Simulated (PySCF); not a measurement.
A structure optimised at B3LYP-D3(BJ)/def2-SVP, used in a PySCF frequency run:

```xyz
12

Sn     0.5794     0.6297     0.1204
Cl     1.6785    -1.4446    -0.2306
O     -1.3267     0.3350    -0.3503
C     -2.0872    -0.6869     0.2737
C     -3.4909    -0.6717    -0.3052
H      1.1456     1.7680    -1.0171
H      0.7266     0.9866     1.7922
H     -2.1332    -0.5347     1.3725
H     -1.6217    -1.6784     0.1085
H     -3.9690     0.3044    -0.1288
H     -4.1121    -1.4563     0.1563
H     -3.4567    -0.8443    -1.3919
```
Charge 0, spin multiplicity 1.

Task: Write its SMILES and formula.

Result: CC[O][SnH2][Cl], C2H7ClOSn

Task: What are its rotational constants (standard atomic weights)?

Result: 3.1830, 1.1740, 0.89668 GHz
